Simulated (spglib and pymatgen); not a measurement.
Total pair distribution g(r) of the ideal crystal, all pairs weighted alike, broadened by a Gaussian of σ = 0.08 Å:

| r (Å) | g(r) |
|---|---|
| 1.2 | 0.00 |
| 1.3 | 0.02 |
| 1.4 | 0.43 |
| 1.5 | 1.88 |
| 1.6 | 1.76 |
| 1.7 | 0.36 |
| 1.8 | 0.03 |
| 1.9 | 0.32 |
| 2.0 | 1.44 |
| 2.1 | 1.87 |
| 2.2 | 0.69 |
| 2.3 | 0.31 |
| 2.4 | 1.06 |
| 2.5 | 1.48 |
| 2.6 | 1.18 |
| 2.7 | 0.73 |
| 2.8 | 0.88 |
| 2.9 | 0.86 |
| 3.0 | 0.52 |
| 3.1 | 0.82 |
| 3.2 | 1.64 |
| 3.3 | 1.74 |
| 3.4 | 1.28 |
| 3.5 | 1.15 |
| 3.6 | 0.90 |
| 3.7 | 0.64 |
| 3.8 | 0.56 |
| 3.9 | 0.77 |
| 4.0 | 0.98 |
| 4.1 | 1.03 |
| 4.2 | 1.03 |
| 4.3 | 0.98 |
| 4.4 | 0.80 |
| 4.5 | 1.01 |
| 4.6 | 1.07 |
| 4.7 | 1.10 |
| 4.8 | 1.49 |
| 4.9 | 1.35 |
| 5.0 | 0.71 |
| 5.1 | 0.53 |
| 5.2 | 0.55 |
| 5.3 | 0.71 |
| 5.4 | 1.14 |
| 5.5 | 1.26 |
| 5.6 | 1.10 |
| 5.7 | 1.12 |
| 5.8 | 1.08 |
| 5.9 | 1.15 |
| 6.0 | 1.23 |

Q: Pick the candidate that matches the pair distribution.
A) Mg2PClO4, Pna2₁ (No. 33), a = 11.0679 Å, b = 8.0107 Å, c = 4.8650 Å, α = β = γ = 90.00°
B) MgAlPO5, P2₁/c (No. 14), a = 7.1016 Å, b = 10.2921 Å, c = 5.2491 Å, α = γ = 90.00°, β = 90.34°
C) MgTi4(PO4)6, R-3, hexagonal axes (No. 148), a = b = 8.6552 Å, c = 20.9260 Å, α = β = 90.00°, γ = 120.00°

A: A, Mg2PClO4, Pna2₁ (No. 33), a = 11.0679 Å, b = 8.0107 Å, c = 4.8650 Å, α = β = γ = 90.00°

Other candidates: MgAlPO5, DFT-relaxed, Materials Project mp-555548; MgTi4(PO4)6, DFT-relaxed, Materials Project mp-1222070.

Structure: Materials Project mp-555396, relaxed with DFT. By spglib and pymatgen, symprec 0.01 Å.
